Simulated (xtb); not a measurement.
xtb input (GFN2-xTB):

```bash
xtb mol.xyz --gfn 2 --ohess tight --chrg 0 --uhf 0
```
mol.xyz:
```
5

Br     2.03219676    -0.83456692     0.81513269
Ge     0.01664749     0.01320802     0.00523994
Br    -1.10321018    -1.63820552    -1.21318997
Br    -1.34719561     0.71993277     1.79377749
Br     0.43823844     1.80097863    -1.42792757
```

Output:

```
           -------------------------------------------------
          |                Calculation Setup                |
           -------------------------------------------------

           -------------------------------------------------
          |                 G F N 2 - x T B                 |
           -------------------------------------------------

        Reference                      10.1021/acs.jctc.8b01176
      * Hamiltonian:
        H0-scaling (s, p, d)           1.850000    2.230000    2.230000
        zeta-weighting                 0.500000
      * Dispersion:
        s8                             2.700000
        a1                             0.520000
        a2                             5.000000
        s9                             5.000000
      * Repulsion:
        kExp                           1.500000    1.000000
        rExp                           1.000000
      * Coulomb:
        alpha                          2.000000
        third order                    shell-resolved
        anisotropic                    true
        a3                             3.000000
        a5                             4.000000
        cn-shift                       1.200000
        cn-exp                         4.000000
        max-rad                        5.000000

          ...................................................
          :                      SETUP                      :
          :.................................................:
          :  # basis functions                  50          :
          :  # atomic orbitals                  45          :
          :  # shells                           15          :
          :  # electrons                        32          :
          :  max. iterations                   250          :
          :  Hamiltonian                  GFN2-xTB          :
          :  restarted?                      false          :
          :  GBSA solvation                  false          :
          :  PC potential                    false          :
          :  electronic temp.          300.0000000     K    :
          :  accuracy                    1.0000000          :
          :  -> integral cutoff          0.2500000E+02      :
          :  -> integral neglect         0.1000000E-07      :
          :  -> SCF convergence          0.1000000E-05 Eh   :
          :  -> wf. convergence          0.1000000E-03 e    :
          :  Broyden damping             0.4000000          :
          :  net charge                          0          :
          :  unpaired electrons                  0          :
          ...................................................

 iter      E             dE          RMSdq      gap      omega  full diag
   1    -17.9359919 -0.179360E+02  0.141E+01    3.38       0.0  T
   2    -16.5362893  0.139970E+01  0.119E+01    5.08       1.0  T
   3    -17.5121968 -0.975907E+00  0.110E+01    3.14       1.0  T
   4    -18.4452189 -0.933022E+00  0.227E+00    3.40       1.0  T
   5    -18.4546761 -0.945721E-02  0.169E+00    3.35       1.0  T
   6    -18.4648285 -0.101524E-01  0.288E-01    3.25       1.0  T
[...]
   center of mass at/Å    :        0.0073305       0.0122414      -0.0053889
  moments of inertia/u·Å² :        0.1177707E+04   0.1178384E+04   0.1178747E+04
rotational constants/cm⁻¹ :        0.1431394E-01   0.1430572E-01   0.1430131E-01

 * 4 selected distances

     #   Z          #   Z                                           value/Å
     1  35 Br       2  32 Ge                                      2.3517076
     2  32 Ge       3  35 Br                                      2.3521386 (max)
     2  32 Ge       4  35 Br                                      2.3514440
     2  32 Ge       5  35 Br                                      2.3509683 (min)

 * 1 distinct bonds (by element types)

   Z      Z             #   av. dist./Å        max./Å        min./Å
  32 Ge  35 Br          4     2.3515646     2.3521386     2.3509683

           -------------------------------------------------
          |               Frequency Printout                |
           -------------------------------------------------
 projected vibrational frequencies (cm⁻¹)
eigval :       -0.00    -0.00     0.00     0.00     0.00     0.00
eigval :       61.75    61.75    85.00    85.04    85.07   170.92
eigval :      266.38   266.66   267.01
 reduced masses (amu)
   1: 79.34   2: 79.29   3: 79.69   4: 79.39   5: 78.66   6: 79.01   7: 79.90   8: 79.90
   9: 78.71  10: 78.71  11: 78.71  12: 79.90  13: 75.17  14: 75.17  15: 75.16
 IR intensities (km·mol⁻¹)
Molecule has the following symmetry elements: 4*(C3) 3*(C2) 3*(S4) 6*(sigma)
It seems to be the Td point group
   1:  0.00   2:  0.00   3:  0.00   4:  0.00   5:  0.00   6:  0.00   7:  0.00   8:  0.00
   9: 18.49  10: 18.49  11: 18.52  12:  0.00  13: 16.05  14: 16.00  15: 15.99
 Raman intensities (Ä⁴*amu⁻¹)
   1:  0.00   2:  0.00   3:  0.00   4:  0.00   5:  0.00   6:  0.00   7:  0.00   8:  0.00
   9:  0.00  10:  0.00  11:  0.00  12:  0.00  13:  0.00  14:  0.00  15:  0.00
 output can be read by thermo (or use thermo option).
 writing <g98.out> molden fake output.
 recommended (thermochemical) frequency scaling factor: 1.0
           -------------------------------------------------
          |             Thermodynamic Functions             |
           -------------------------------------------------

td  symmetry found (for desy threshold:  0.10E+00) used in thermo

          ...................................................
          :                      SETUP                      :
          :.................................................:
          :  # frequencies                           9      :
          :  # imaginary freq.                       0      :
          :  linear?                             false      :
          :  only rotor calc.                    false      :
          :  symmetry                               td      :
          :  rotational number                      12      :
          :  scaling factor                  1.0000000      :
          :  rotor cutoff                   50.0000000 cm⁻¹ :
          :  imag. cutoff                  -20.0000000 cm⁻¹ :
          :.................................................:

    mode    ω/cm⁻¹     T·S(HO)/kcal·mol⁻¹    T·S(FR)/kcal·mol⁻¹   T·S(vib)
   ------------------------------------------------------------------------
       1     61.75    -1.31201 ( 69.93%)    -0.99396 ( 30.07%)    -1.21639
       2     61.75    -1.31198 ( 69.94%)    -0.99394 ( 30.06%)    -1.21638
       3     85.00    -1.12461 ( 89.31%)    -0.89930 ( 10.69%)    -1.10052
       4     85.04    -1.12435 ( 89.32%)    -0.89917 ( 10.68%)    -1.10031
       5     85.07    -1.12414 ( 89.34%)    -0.89907 ( 10.66%)    -1.10014
       6    170.92    -0.72311 ( 99.27%)    -0.69239 (  0.73%)    -0.72289
       7    266.38    -0.48288 ( 99.88%)    -0.56095 (  0.12%)    -0.48297
       8    266.66    -0.48233 ( 99.88%)    -0.56064 (  0.12%)    -0.48242
       9    267.01    -0.48165 ( 99.88%)    -0.56025 (  0.12%)    -0.48175
   ------------------------------------------------------------------------

   temp. (K)  partition function   enthalpy   heat capacity  entropy
                                   cal/mol     cal/K/mol   cal/K/mol   J/K/mol
 298.15  VIB  0.185E+04             3708.785     15.998     26.510
         ROT  0.257E+06              888.752      2.981     27.740
         INT  0.477E+09             4597.537     18.979     54.250
         TR   0.752E+28             1481.254      4.968     43.772
         TOT                        6078.7912    23.9471    98.0217   410.1226

       T/K    H(0)-H(T)+PV         H(T)/Eh          T*S/Eh         G(T)/Eh
   ------------------------------------------------------------------------
    298.15    0.968717E-02    0.127618E-01    0.465732E-01   -0.338115E-01
   ------------------------------------------------------------------------

         :::::::::::::::::::::::::::::::::::::::::::::::::::::
         ::                  THERMODYNAMIC                  ::
         :::::::::::::::::::::::::::::::::::::::::::::::::::::
         :: total free energy         -18.488958702460 Eh   ::
         ::.................................................::
         :: total energy              -18.455147207793 Eh   ::
         :: zero point energy           0.003074584622 Eh   ::
         :: G(RRHO) w/o ZPVE           -0.036886079289 Eh   ::
         :: G(RRHO) contrib.           -0.033811494667 Eh   ::
         :::::::::::::::::::::::::::::::::::::::::::::::::::::

optimized geometry written to: xtbopt.xyz

           -------------------------------------------------
          | TOTAL ENERGY              -18.455147207793 Eh   |
Note: The following floating-point exceptions are signalling: IEEE_DENORMAL
normal termination of xtb
          | TOTAL ENTHALPY            -18.442385452758 Eh   |
          | TOTAL FREE ENERGY         -18.488958702460 Eh   |
          | GRADIENT NORM               0.000300918768 Eh/α |
          | HOMO-LUMO GAP               3.141960425544 eV   |
           -------------------------------------------------

------------------------------------------------------------------------
------------------------------------------------------------------------
 total:
 SCF:
 ANC optimizer:
 analytical hessian:
```
